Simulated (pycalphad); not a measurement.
An equivalent pycalphad script:

```python
from pycalphad import Database, equilibrium, calculate, variables as v
import numpy as np
db = Database('COST507.tdb')
comps = ['AL', 'W', 'VA']
phases = ['AL12W', 'AL2W', 'AL4W', 'AL5W', 'AL77W23', 'AL7W3', 'BCC_A2', 'FCC_A1', 'LIQUID']
eq = equilibrium(db, comps, phases, {v.X('W'): 0.297, v.T: np.arange(1850, 499, -25), v.P: 101325, v.N: 1}, output=['HM', 'SM'])
```

Computed with pycalphad from the COST 507 light-alloy database (1999), at 1 atm. These are 1990s assessments: newer ones move some temperatures and phases. Amounts are mole fractions of atoms. Kinetics are ignored, which matters at the lower temperatures.

Results at three of the temperatures:

```
T = 1825.00 K, P = 101325 Pa, N = 1 mol of atoms
G = -112595 J/mol, H = 51026 J/mol, S = 89.66 J/(mol K)  (SER reference)
chemical potentials (J/mol): Al -114571, W -107916
phase             fraction      x(Al)       x(W)
AL2W                0.6928     0.6667     0.3333
LIQUID              0.3072     0.7849     0.2151
```

```
T = 1700.00 K, P = 101325 Pa, N = 1 mol of atoms
G = -101541 J/mol, H = 44985 J/mol, S = 86.19 J/(mol K)  (SER reference)
chemical potentials (J/mol): Al -102657, W -98898
phase             fraction      x(Al)       x(W)
AL7W3               0.9733     0.7000     0.3000
LIQUID              0.0267     0.8124     0.1876
```

```
T = 1100.00 K, P = 101325 Pa, N = 1 mol of atoms
G = -57690 J/mol, H = 12798 J/mol, S = 64.08 J/(mol K)  (SER reference)
chemical potentials (J/mol): Al -59838, W -52605
phase             fraction      x(Al)       x(W)
AL4W                0.8634     0.8000     0.2000
BCC_A2              0.1366     0.0897     0.9103
```

Changes of the phase set, refined by bisection:

| T (K) | phases above | phases below |
|---|---|---|
| 1706.9 | AL2W + liquid | AL7W3 + liquid |
| 1648.2 | AL7W3 + liquid | AL77W23 + AL7W3 |
| 1580.0 | AL77W23 + AL7W3 | AL77W23 + bcc |
| 1571.0 | AL77W23 + bcc | AL4W + bcc |

Database names, with the compositions (at.%) that they take in these runs: AL2W: Al 67 W 33; AL7W3: Al 70 W 30; AL77W23: Al 77 W 23; AL4W: Al 80 W 20. BCC_A2 is bcc.
